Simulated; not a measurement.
**O on Al(100): change of the work function**

How does O on the hollow site change the work function of Al(100) as the layer fills?

Program: an electronic-structure code. Level of theory: plane-wave DFT, PBE, built-in PAW. Results are calculated unless marked as measured.

**1. Starting point**

The cell holds 4 atoms: 4 Al. Cell: a = 2.864 Å, b = 2.864 Å, c = 24.075 Å, α = 90.0°, β = 90.0°, γ = 90.0°. Vacuum lies along c.

**2. The clean slab**

The bare slab comes first, as the zero from which every change is counted. The two lowest layers are held at bulk places and the upper ones relax. The dipole correction removes the false field that a one-sided slab makes across the periodic vacuum, so each face gets a flat vacuum level of its own.

File input.yaml:

```yaml
crystal:
  lattice:
    - [2.8637824638, 0.0, 0.0]
    - [0.0, 2.8637824638, 0.0]
    - [0.0, 0.0, 24.075]
  atoms:
    - { symbol: Al, position: [0.5, 0.5, 0.3738317757] }
    - { symbol: Al, position: [0.0, 0.0, 0.4579439252] }
    - { symbol: Al, position: [0.5, 0.5, 0.5420560748] }
    - { symbol: Al, position: [0.0, 0.0, 0.6261682243] }
kpoints:
  mp_grid: { grid: [10, 10, 1] }
hamiltonian:
  xc: pbe
scf:
  occupations: { method: fermi_dirac, width: 0.1 }
  convergence: { dr2_threshold: 1.0e-08 }
efield:
  axis: 3
  dipole_correction: true
  ramp_position: 0.97
  ramp_width: 0.06
relax:
  f_tol: 0.02
  max_steps: 60
  constraints: [{ sites: [0, 1] }]
output:
  write_potential: true
  write_density: true
  volumetric_format: npy
```

Run with:

```sh
$ dft run input.yaml --threads 4 --pin off --max-ram 6144MiB --backend cpu --events-out ev --progress --plain --runs-dir out
```

Numbers of over 12 decimals in the logs are rounded to 6 here.

Output:

```text
Engine: dft, aarch64-unknown-linux-gnu
Pseudopotentials: kind: paw
Pseudopotential: Al, paw, valence charge 3, recommended cutoff 420 eV (normal), Al.paw
Functional definition: PBE
  parameter kappa = 0.804
  parameter beta = 0.066725
  exchange = pbe_x(kappa = kappa, mu = beta*pi^2/3)
  correlation = pbe_c(beta = beta)
Crystal: 4 atoms, lattice volume = 197.445 Å³
Basis set: ecut = 420 eV, 3877 PW (Γ), exchange–correlation on 40×40×324 points (8 copies of the dense FFT grid, shifted against one another)
Bands: 10, of which v1, the nominal top of the filled ones, is band 6 counted from 1 (5 counted from 0)
Symmetry: 8 space group operations
k-points: 21 of 100
Non-local potential: Al, projectors of the file, l = 0: 2, l = 1: 2, l = 2: 1
PAW form: soft (Blöchl's): semilocal exchange-correlation on the pseudo side does not see the compensation charge
PAW one-centre angular grid: Al, 110 points (default); XC on 64 Gauss nodes
Initial density: superposition of atomic densities (neutral atoms: chi_scale 0, normalization atom), corrected by the library's trained network
Initial wavefunctions: pseudopotential atomic-orbital guess
Functional: x = pbe(κ = 0.804, μ = 0.219515), c = pbe(β = 0.066725)
SCF iter   1: F=—  HF=-2149.024311 eV  |F-HF|=—  |Δ(HF+E_count)|=         —  Δρ=1.17e-3  dr2=6.88e-3  ethr=1.77e-3  p=0.000 e·Å  D=4.85e-14 V/Å  ΔV_dip=-0.00 eV  dr2_dipole=2.43e-11  V_vac-E_F(+/−)=4.18/4.18 eV  ⟨swp⟩=8.0  Hψ=1869  notcnv=0
efield: sawtooth ramp at fractional position 0.9700 (set: `efield.ramp_position`, or a place that a band, a saddle search or an elastic batch's reference lends), width 0.0600; the density the first Hamiltonian is built on has a dipole p = 0.000 e·Å; the dipole correction subtracts the counter field D = 4.85e-14 V/Å, which shifts the + side's vacuum level by -0.00 eV against the − side's; the planar-averaged density in the ramp window peaks in size at 7.4e-6 e/Å³
preconditioner: auto → LDOS  [metal: Δε(μ)=0.082 eV  Ē_g=6.208 eV  σ=0.100 eV  W_gap=0.20  n_scr=12 (ndim 8)  ℏωp=9.2 eV  f_vac=0.539  D(μ)=2.20/eV (n_scr^D=10)  β→1.0]
SCF iter   2: F=—  HF=-2149.023751 eV  |F-HF|=—  |Δ(HF+E_count)|=   5.60e-4  Δρ=3.01e-4  dr2=2.23e-4  ethr=5.73e-5  p=0.000 e·Å  D=1.54e-5 V/Å  ΔV_dip=-0.00 eV  dr2_dipole=4.74e-10  V_vac-E_F(+/−)=4.35/4.35 eV  ⟨swp⟩=2.4  Hψ=510  notcnv=0
SCF iter   3: F=—  HF=-2149.023943 eV  |F-HF|=—  |Δ(HF+E_count)|=   1.92e-4  Δρ=9.38e-5  dr2=6.22e-5  ethr=1.86e-6  p=0.000 e·Å  D=9.18e-7 V/Å  ΔV_dip=-0.00 eV  dr2_dipole=4.36e-13  V_vac-E_F(+/−)=4.35/4.35 eV  ⟨swp⟩=2.4  Hψ=387  notcnv=0
SCF iter   4: F=—  HF=-2149.024117 eV  |F-HF|=—  |Δ(HF+E_count)|=   1.74e-4  Δρ=2.94e-5  dr2=1.97e-6  ethr=5.18e-7  p=0.000 e·Å  D=1.50e-6 V/Å  ΔV_dip=-0.00 eV  dr2_dipole=3.61e-11  V_vac-E_F(+/−)=4.35/4.35 eV  ⟨swp⟩=2.6  Hψ=340  notcnv=0
SCF iter   5: F=—  HF=-2149.024120 eV  |F-HF|=—  |Δ(HF+E_count)|=   3.15e-6  Δρ=4.03e-6  dr2=7.98e-8  ethr=1.64e-8  p=0.000 e·Å  D=4.32e-7 V/Å  ΔV_dip=-0.00 eV  dr2_dipole=1.45e-12  V_vac-E_F(+/−)=4.35/4.35 eV  ⟨swp⟩=2.5  Hψ=386  notcnv=0
SCF iter   6: F=-2149.024120 eV  HF=-2149.024120 eV  |F-HF|=6.94e-9  |Δ(HF+E_count)|=   8.29e-8  Δρ=5.83e-7  dr2=2.88e-9  ethr=8.33e-11  p=-0.000 e·Å  D=-3.86e-8 V/Å  ΔV_dip=0.00 eV  dr2_dipole=1.35e-13  V_vac-E_F(+/−)=4.34/4.34 eV  ⟨swp⟩=10.0  Hψ=1476  notcnv=0
SCF 1 converged in 6 iterations: F = -2149.024120 eV  dr2 = 2.88e-9
  greatest PAW one-centre occupation: 0.476 electrons in one spin orbital (limit 2), on the Al atom at site 3 (counted from 0), in its partial waves of l = 0
relax step   1: F+E_penalty+E_count = -2149.02412048 eV  Δ(F+E_penalty+E_count) = +0.000e0 eV  max|allowed force component| = 1.720e-1 eV/Å  Δτ_max = 0.0000 Å  (6 SCF iters, accepted)
Initial density: handed on by an earlier stage of this run
Initial wavefunctions: those handed on with the density
iter 1 solved again at ethr=9.27e-4 eV; its pass at ethr=3.10e-3 eV (dr2=1.11e-1 eV) is discarded
SCF iter   1: F=—  HF=-2149.049538 eV  |F-HF|=—  |Δ(HF+E_count)|=         —  Δρ=2.50e-3  dr2=1.04e-1  ethr=9.27e-4  p=-0.000 e·Å  D=-4.67e-8 V/Å  ΔV_dip=0.00 eV  dr2_dipole=1.41e-2  V_vac-E_F(+/−)=4.34/4.34 eV  ⟨swp⟩=1.3  Hψ=1606  notcnv=0
efield: sawtooth ramp at fractional position 0.9700 (set: `efield.ramp_position`, or a place that a band, a saddle search or an elastic batch's reference lends), width 0.0600; the density the first Hamiltonian is built on has a dipole p = -0.000 e·Å; the dipole correction subtracts the counter field D = -4.67e-8 V/Å, which shifts the + side's vacuum level by +0.00 eV against the − side's; the planar-averaged density in the ramp window peaks in size at 1.1e-7 e/Å³
preconditioner: auto → LDOS  [metal: Δε(μ)=0.106 eV  Ē_g=6.100 eV  σ=0.100 eV  W_gap=0.25  n_scr=12 (ndim 8)  ℏωp=9.2 eV  f_vac=0.527  D(μ)=2.23/eV (n_scr^D=10)  β→1.0]
SCF iter   2: F=—  HF=-2149.038888 eV  |F-HF|=—  |Δ(HF+E_count)|=   1.07e-2  Δρ=7.61e-4  dr2=1.54e-2  ethr=8.68e-4  p=0.001 e·Å  D=5.53e-4 V/Å  ΔV_dip=-0.01 eV  dr2_dipole=4.23e-3  V_vac-E_F(+/−)=4.33/4.34 eV  ⟨swp⟩=1.9  Hψ=258  notcnv=0
SCF iter   3: F=—  HF=-2149.038249 eV  |F-HF|=—  |Δ(HF+E_count)|=   6.39e-4  Δρ=2.45e-4  dr2=3.33e-4  ethr=1.28e-4  p=0.001 e·Å  D=9.29e-4 V/Å  ΔV_dip=-0.02 eV  dr2_dipole=3.91e-5  V_vac-E_F(+/−)=4.31/4.33 eV  ⟨swp⟩=1.9  Hψ=298  notcnv=0
SCF iter   4: F=—  HF=-2149.038312 eV  |F-HF|=—  |Δ(HF+E_count)|=   6.30e-5  Δρ=5.07e-5  dr2=4.31e-5  ethr=2.78e-6  p=0.001 e·Å  D=7.18e-4 V/Å  ΔV_dip=-0.02 eV  dr2_dipole=1.95e-6  V_vac-E_F(+/−)=4.31/4.32 eV  ⟨swp⟩=2.3  Hψ=358  notcnv=0
SCF iter   5: F=—  HF=-2149.038506 eV  |F-HF|=—  |Δ(HF+E_count)|=   1.95e-4  Δρ=1.29e-5  dr2=3.67e-6  ethr=3.59e-7  p=0.001 e·Å  D=8.74e-4 V/Å  ΔV_dip=-0.02 eV  dr2_dipole=7.27e-7  V_vac-E_F(+/−)=4.30/4.33 eV  ⟨swp⟩=2.0  Hψ=299  notcnv=0
SCF iter   6: F=—  HF=-2149.038507 eV  |F-HF|=—  |Δ(HF+E_count)|=   2.85e-7  Δρ=2.55e-6  dr2=1.16e-7  ethr=3.06e-8  p=0.001 e·Å  D=9.04e-4 V/Å  ΔV_dip=-0.02 eV  dr2_dipole=2.42e-8  V_vac-E_F(+/−)=4.30/4.32 eV  ⟨swp⟩=1.7  Hψ=266  notcnv=0
SCF iter   7: F=-2149.038507 eV  HF=-2149.038507 eV  |F-HF|=3.65e-9  |Δ(HF+E_count)|=   5.32e-8  Δρ=6.84e-7  dr2=2.94e-9  ethr=8.33e-11  p=0.001 e·Å  D=9.18e-4 V/Å  ΔV_dip=-0.02 eV  dr2_dipole=3.74e-11  V_vac-E_F(+/−)=4.30/4.32 eV  ⟨swp⟩=9.9  Hψ=1462  notcnv=0
SCF 2 converged in 7 iterations: F = -2149.038507 eV  dr2 = 2.94e-9
  greatest PAW one-centre occupation: 0.478 electrons in one spin orbital (limit 2), on the Al atom at site 3 (counted from 0), in its partial waves of l = 0
relax step   2: F+E_penalty+E_count = -2149.03850683 eV  Δ(F+E_penalty+E_count) = -1.439e-2 eV  max|allowed force component| = 6.225e-2 eV/Å  Δτ_max = 0.1950 Å  (7 SCF iters, accepted)
SCF iter   1: F=—  HF=-2149.042203 eV  |F-HF|=—  |Δ(HF+E_count)|=         —  Δρ=7.85e-4  dr2=9.68e-3  ethr=9.80e-4  p=0.001 e·Å  D=9.18e-4 V/Å  ΔV_dip=-0.02 eV  dr2_dipole=1.86e-3  V_vac-E_F(+/−)=4.30/4.32 eV  ⟨swp⟩=3.7  Hψ=921  notcnv=0
efield: sawtooth ramp at fractional position 0.9700 (set: `efield.ramp_position`, or a place that a band, a saddle search or an elastic batch's reference lends), width 0.0600; the density the first Hamiltonian is built on has a dipole p = 0.001 e·Å; the dipole correction subtracts the counter field D = 9.18e-4 V/Å, which shifts the + side's vacuum level by -0.02 eV against the − side's; the planar-averaged density in the ramp window peaks in size at 7.4e-8 e/Å³
preconditioner: auto → LDOS  [metal: Δε(μ)=0.147 eV  Ē_g=6.146 eV  σ=0.100 eV  W_gap=0.33  n_scr=12 (ndim 8)  ℏωp=9.2 eV  f_vac=0.533  D(μ)=2.19/eV (n_scr^D=10)  β→1.0]
SCF iter   2: F=—  HF=-2149.040947 eV  |F-HF|=—  |Δ(HF+E_count)|=   1.26e-3  Δρ=2.24e-4  dr2=8.62e-4  ethr=8.07e-5  p=0.001 e·Å  D=8.33e-4 V/Å  ΔV_dip=-0.02 eV  dr2_dipole=1.53e-4  V_vac-E_F(+/−)=4.31/4.33 eV  ⟨swp⟩=2.3  Hψ=465  notcnv=0
SCF iter   3: F=—  HF=-2149.040913 eV  |F-HF|=—  |Δ(HF+E_count)|=   3.35e-5  Δρ=6.24e-5  dr2=2.47e-5  ethr=7.18e-6  p=0.001 e·Å  D=5.61e-4 V/Å  ΔV_dip=-0.01 eV  dr2_dipole=1.77e-6  V_vac-E_F(+/−)=4.31/4.33 eV  ⟨swp⟩=1.9  Hψ=295  notcnv=0
SCF iter   4: F=—  HF=-2149.041096 eV  |F-HF|=—  |Δ(HF+E_count)|=   1.83e-4  Δρ=1.32e-5  dr2=1.63e-6  ethr=2.06e-7  p=0.001 e·Å  D=6.55e-4 V/Å  ΔV_dip=-0.02 eV  dr2_dipole=1.35e-8  V_vac-E_F(+/−)=4.31/4.33 eV  ⟨swp⟩=2.4  Hψ=356  notcnv=0
SCF iter   5: F=—  HF=-2149.041096 eV  |F-HF|=—  |Δ(HF+E_count)|=   1.21e-7  Δρ=3.47e-6  dr2=9.30e-8  ethr=1.36e-8  p=0.001 e·Å  D=6.42e-4 V/Å  ΔV_dip=-0.02 eV  dr2_dipole=6.06e-9  V_vac-E_F(+/−)=4.32/4.33 eV  ⟨swp⟩=2.4  Hψ=331  notcnv=0
SCF iter   6: F=-2149.041096 eV  HF=-2149.041096 eV  |F-HF|=7.26e-9  |Δ(HF+E_count)|=   5.72e-8  Δρ=7.77e-7  dr2=3.09e-9  ethr=8.33e-11  p=0.001 e·Å  D=6.39e-4 V/Å  ΔV_dip=-0.02 eV  dr2_dipole=4.66e-11  V_vac-E_F(+/−)=4.32/4.33 eV  ⟨swp⟩=9.5  Hψ=1429  notcnv=0
SCF 3 converged in 6 iterations: F = -2149.041096 eV  dr2 = 3.09e-9
relax step   3: F+E_penalty+E_count = -2149.04109648 eV  Δ(F+E_penalty+E_count) = -2.590e-3 eV  max|allowed force component| = 1.518e-2 eV/Å  Δτ_max = 0.0640 Å  (6 SCF iters, accepted)
NSCF: frozen V_eff on 21 k-points
the search or the solves at the SCF's close seem to have found levels that the self-consistency loop had missed (the run counts 1). By its estimate they hold under 1e-12 electrons; where the run keeps them, the occupations were computed again with them
WARN: The output density's exchange-correlation potential varies sharply where the density is thin. Do not read a vacuum level from v_tot or v_xc, or from such a field of the output density. On a cell that repeats whose density bears no net charge and no dipole along the vacuum's axis use v_es (v_loc + v_h of the components); under efield.dipole_correction with no amplitude use v_es + v_field, which holds any externa [...]
SCF converged after 6 iterations
Free energy (F): -2149.041096 eV
Harris-Foulkes:  -2149.041096 eV  (|F-HF|=7.26e-9)
Internal energy: -2148.971543 eV  (E = F + TS)
E sigma→0 (E₀):  -2149.006320 eV
Entropy (-TS):   -0.069553 eV (-17.388 meV/atom)
Fermi energy:    -0.159494 eV
Dipole field:    D = 0.000648 V/Å  (p = 0.000708 e·Å, saw-weighted, corrected)
Work function:   Φ+ = 4.3154 eV   Φ− = 4.3310 eV
Levels:          The Fermi level and band energies are counted from a zero that moves with the ramp; work functions are not
--- Per-component energies (eV) ---
  E_band       = -49.959343
  E_kinetic    = 84.921118
  E_local      = -2702.669755  (includes V_loc(G=0)·N_el)
  E_nonlocal   = 41.869471
  E_hartree    = 1325.791509
  E_xc         = -155.529253
  E_vxc        = -111.249436  (∫ρ·V_xc dr)
  E_paw        = -1869.047449  (= ΣΔE_a)
  E_vpaw       = -14.412949  (= ΣTr[D̂ρ^β])
  E_aug_tail   = -0.000008  (compensation charges beyond the density's cutoff)
  E_efield     = 0.000000  (sawtooth field / dipole correction)
  E_vefield    = -0.000410  (∫n·V_field dr)
  E_ewald      = 1125.692823
  E_smearing   = -0.069553  (= −TS)
  E_closure    = -0.000000  (closes the sum)
  Σ components = -2149.041096   (vs F -2149.041096, Δ=0.00e0)
--- Forces (eV/Å), atoms counted from 1 ---
  atom   1  Al    -0.00000000     0.00000000    -0.15943976
  atom   2  Al     0.00000000     0.00000000     0.13715351
  atom   3  Al    -0.00000000     0.00000000     0.01517768
  atom   4  Al    -0.00000000     0.00000000     0.00710670
  max |Σ_I F_I| component: 1.87e-6 eV/Å
--- Band table (eV; the first three rows and the last of 21) ---
  k-point 0: bands = ["-10.6376", "-9.3450", "-7.2131", "-4.4968", "-2.1719", "1.1678", "3.2419", "4.1184", "4.3728", "5.6490"]
  k-point 1: bands = ["-10.4577", "-9.1665", "-7.0365", "-4.3210", "-2.0045", "1.3310", "3.1663", "3.4145", "4.2998", "4.3254"]
  k-point 2: bands = ["-9.9196", "-8.6325", "-6.5080", "-3.7958", "-1.5046", "0.4087", "1.6347", "1.8723", "3.6938", "3.9629"]
  k-point 20: bands = ["-2.4891", "-2.4891", "-1.3042", "-1.3042", "-1.1920", "-1.1471", "0.1437", "0.1840", "0.7076", "0.7076"]
--- Relaxed structure (3 steps of the walk, 3 accepted, 0 SCFs on fresh bases) ---
  F+E_penalty+E_count = -2149.04109648 eV   max|allowed force component| = 1.518e-2 eV/Å
  atoms:
    - { symbol: Al, position: [0.5, 0.5, 0.373832] }
    - { symbol: Al, position: [0.0, 0.0, 0.457944] }
    - { symbol: Al, position: [0.5, 0.5, 0.545374] }
    - { symbol: Al, position: [0, 0.0, 0.631610] }
```

It took 3.8 s on 4 threads of Arm Neoverse V1, shared host; peak memory 0.38 GiB.

Relaxation path:

```
step  energy less that of the first step (eV)  largest force component (eV/Å)
   1                                   0.0000                          0.1720
   2                                  -0.0144                          0.0623
   3                                  -0.0170                          0.0152
```

Forces are held to the 8 operations that the run works with; a distortion that breaks them can't arise in this run.

The atoms that moved most (Å):

```
atom     dx     dy     dz  length
 Al4  0.000  0.000  0.131   0.131
 Al3  0.000  0.000  0.080   0.080
```

The relaxed structure:

```xyz
4
Lattice="2.8638 0.0000 0.0000 0.0000 2.8638 0.0000 0.0000 0.0000 24.0750" Properties=species:S:1:pos:R:3
Al    1.4319    1.4319    9.0000
Al    0.0000    0.0000   11.0250
Al    1.4319    1.4319   13.1299
Al    0.0000    0.0000   15.2060
```

Numbers from this step:

| Property | Result |
| --- | --- |
| energy at zero smearing | -2149.0063 eV |
| work function, upper face | 4.315 eV |
| dipole along the normal | 7.08e-4 e·Å |

Running mean over 2.025 Å of the planar mean; the ramp of the sawtooth is left out. Table of electron's electrostatic potential energy less the Fermi level by z:

z (Å), electron's electrostatic potential energy less the Fermi level (eV) and a bar from the least value:
```
        3       4.33 ##############################
        4       4.33 ##############################
        5       4.33 ##############################
        6       4.27 ##############################
        7       3.54 ###########################
        8      -0.46 ##############
        9      -4.11 ##
       10      -4.56 
       11      -4.57 
       12      -4.31 #
       13      -4.47 
       14      -4.35 #
       15      -4.21 #
       16      -1.43 ###########
       17       3.03 ##########################
       18       4.21 ##############################
       19       4.31 ##############################
       20       4.31 ##############################
       21       4.32 ##############################
```

The relaxation took 3 steps and lowered the energy by 0.017 eV; the largest force on the free atoms ends at 0.015 eV/Å.

The work function of the upper face is 4.32 eV.

(Part 1 of 6 ends here.)

[Logs are printed without paths, hosts, clocks, repeated set-up lines and the standing remarks that a program may print on its own settings, such as how far it seeks lower states.]

[Hosts, paths, dates, database ids (printed as entryN), source tags and the programs' standing remarks are cut or masked in the printed files.]

[Maps of the electrostatic potential energy from the program leave out the sawtooth potential of an applied field or a dipole correction, so their vacuum need not be flat; planar profiles and work functions include it.]
